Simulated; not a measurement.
Checking a run of the unnamed code on the (001) slab of KF (parent structure as set up here; 16 atoms in the cell). The aim is a self-consistent single point with DFT, PBE, plane waves, default PAW files.

Cell that was meant: a = 3.7470 Å, b = 10.7777 Å, c = 23.7700 Å, α = 90.00°, β = 90.00°, γ = 90.00°.

Part of the input:

Input for the unnamed code:
```yaml
    - { symbol: F, position: [0.24413400, 0.33946200, 0.63935200] }
basis:
  ecutwfc: 420.0
  ecutrho_ratio: 2
kpoints:
  mp_grid: { grid: [3, 2, 1] }
hamiltonian:
```

Log, with long lists cut:

```
WARN basis.ecutrho_ratio = 2 (ecutrho = 840 eV) is below the records' recommended cutoff
   [... lines left out ...]
Symmetry: 1 space group operations
Space group: P1 (ITA 1), of the structure as read, at distance tolerance 9.9e-5 Å
k-points: 4 of 6 (time reversal used)
Initial density: superposition of atomic densities (neutral atoms: chi_scale 0, normalization atom), corrected by the library's trained network
Initial wavefunctions: pseudopotential atomic-orbital guess
Eigensolver: davidson
Functional: x = pbe(κ = 0.804, μ = 0.2195149727645171), c = pbe(β = 0.06672455060314922)
SCF iter   1: F=—  HF=-18781.725735 eV  |F-HF|=—  |Δ(HF+E_count)|=         —  Δρ=3.61e-3  dr2=2.00e-1  ethr=1.77e-3  ⟨swp⟩=9.2  Hψ=1501  notcnv=0  defer=3
all-band conjugate gradients solve this SCF's bands
preconditioner: auto → Resta (q_TF=auto, 1.950 Å⁻¹)
   [... lines left out ...]
SCF iter  12: F=—  HF=-18781.700408 eV  |F-HF|=—  |Δ(HF+E_count)|=   8.46e-8  Δρ=8.05e-6  dr2=8.81e-7  ethr=4.06e-9  ⟨swp⟩=2.0  Hψ=498  notcnv=0  defer=36
SCF iter  13: F=—  HF=-18781.700409 eV  |F-HF|=—  |Δ(HF+E_count)|=   3.18e-7  Δρ=3.71e-6  dr2=1.68e-7  ethr=6.88e-10  ⟨swp⟩=2.0  Hψ=492  notcnv=0  defer=36
SCF iter  14: F=-18781.700409 eV  HF=-18781.700409 eV  |F-HF|=3.43e-9  |Δ(HF+E_count)|=   1.40e-7  Δρ=2.13e-6  dr2=4.73e-8  ethr=7.81e-11  ⟨swp⟩=15.5  Hψ=1521  notcnv=0
SCF 1 converged in 14 iterations: F = -18781.700409 eV  dr2 = 4.73e-8
Free energy (F): -18781.700409 eV
Internal energy: -18781.693983 eV  (E = F + TS)
E sigma→0 (E₀):  -18781.697196 eV
Entropy (-TS):   -0.006426 eV (-0.402 meV/atom)
Fermi energy:    -1.054544 eV
--- Forces (eV/Å), atoms counted from 1 ---
  atom   1  K     -0.06006598    -0.09892110    -0.50105350
  atom   2  K      0.03897672    -1.40385391     0.66829266
  atom   3  K      0.45793999     0.41255498     0.04576304
  atom   4  K     -0.00684526     1.35272919     0.83885578
  atom   5  K      0.01298837     0.88862001    -0.72599116
  atom   6  K     -0.19892583     0.03317906     0.33640242
  atom   7  K      0.39613252    -0.67455868     0.02061151
   [... lines left out ...]
  P = ⅓ Tr σ = 0.1148 GPa (1.148 kbar)
  The stress holds the Pulay correction, which leaves out the density cutoff's part. Without it, at fixed plane waves, as pw.x and ABINIT print it …
settings of this run that can trade accuracy for cost: basis.ecutrho_ratio < 4. Do not mix this run's numbers with those of runs without the same settings …
```

### Question
Can these results be used? Check the input.

### Answer
The run is not sound. The fault is a density cutoff or grid that is too coarse. The density and potential grid has to resolve products of orbitals and any augmentation charge. To fix it, restore the density cutoff. The run converged in 14 iterations without an error; against the sound input the free energy drops by 7.3 meV/atom and the largest force moves little (1.596 to 1.592 eV/Å). The full log also holds (shortened here): “WARN basis.ecutrho_ratio = 2 (ecutrho = 840 eV) is below the records' recommended cutoff”.

An input that runs soundly differs in these lines (not the only fix; some lines may just follow from the change or write a value another way):
```diff
-  ecutrho_ratio: 2
```

With that input, the run converged in 14 iterations: free energy E − TS (on the zero of these files) -18781.5830 eV; pressure averaged over the cell with its vacuum -0.08 GPa; largest force (vector length) 1.596 eV/Å (DFT, PBE, plane waves, default PAW files).

On the sound input: the starting cell was generated: these elements placed on a structure prototype, without a prior relaxation; it need not be a known phase or ordering of this composition. The slab is cut from that crystal, and its faces are unrelaxed. Its atoms were displaced at random. Spin polarisation is off, though cut faces can carry moments. Forces in this geometry exceed 1 eV/Å.
